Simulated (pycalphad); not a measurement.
Computed with pycalphad from the COST 507 light-alloy database (1999), at 1 atm. These are 1990s assessments: newer ones move some temperatures and phases. Amounts are mole fractions of atoms.

Alloy Ti-8.6Fe (at.%). At 1750 K the liquid holds 9.99 and the BCC_A2 solid 3.95 at.% Fe; the final invariant liquid holds 28.8 at.%.

**Question.** Use the Scheil equation x_L = x₀ f_L^(k−1) with a constant partition coefficient to estimate the liquid left at the invariant point, and compare with a stepwise Scheil-Gulliver run on the full database.

**Answer.** k = 0.39, so f_L = (28.8/8.6)^(1/(k − 1)) ≈ 0.14. The stepwise run (steps of 4 K), in which k changes along the path, leaves 0.057 at 1349 K.

BCC_A2 is bcc.
